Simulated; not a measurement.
**A worked fit of the energy against the mesh, with one run withheld: Si (R-3m, 2 atoms in the cell)**

```yaml
crystal:
  lattice:
    - [0.00000, 2.70735, 2.70735]
    - [2.70735, 0.00000, 2.70735]
    - [2.70735, 2.70735, 0.00000]
  atoms:
    - { symbol: Si, position: [0.00533, 0.00533, 0.00533] }
    - { symbol: Si, position: [0.25000, 0.25000, 0.25000] }
```

Method of the run: PBEsol, default PAW files made with PBE (plane waves).

Base settings: basis.ecutwfc = 30.9 Ry; kpoints.mp_grid.grid = 8 8 8; hamiltonian.xc = pbesol; hamiltonian.pseudopotentials = {kind: paw} (the program's default PAW files); scf.occupations.method = fermi_dirac; scf.occupations.width = 0.0007 Ry.

The last step of the ladder, which sets the zero, is kpoints.mp_grid.grid = 23 23 23.

The starting cell has typed, rounded lattice constants, without a prior relaxation at this level. Its lattice was rescaled by up to half a per cent. One atom was moved a little off its site on purpose.

The meshes are centred on Γ.

In a gapped crystal the sum over the mesh converges exponentially with the size of the supercell that the mesh stands for: ln(ΔF) = a + b·N.

| kpoints.mp_grid.grid | divisions along the first axis | F less the last step's (meV/atom) | ln of it |
|---|---|---|---|
| 5 5 5 | 5 | 34.70 | 3.547 |
| 6 6 6 | 6 | 13.05 | 2.569 |
| 7 7 7 | 7 | ? | ? |
| 8 8 8 | 8 | 2.17 | 0.775 |
| 9 9 9 | 9 | 0.94 | -0.062 |

Q: Fit the line to the 4 rows given and predict the withheld one.

A: Means: x̄ = 7.0000, ȳ = 1.7072. Σ(x − x̄)(y − ȳ) = -9.012 and Σ(x − x̄)² = 10.00, so b = -0.9012 and a = ȳ − b·x̄ = 8.0156; each further division cuts the miss by a factor of 2.5. The largest residual of the fitted rows is 0.039. At x = 7 the line gives 1.707, that is 5.51 meV/atom. The run gave 5.21 meV/atom, a miss of 0.30 meV/atom (6 %). The table is a window of a longer ladder. The rows were chosen because the form fits them, the withheld one included, so this shows the method and is no test of the form.

Left out of this page: 11 runs of the series outside the window shown, repeating another row's setting, or not comparable.

Keys are those of the program.
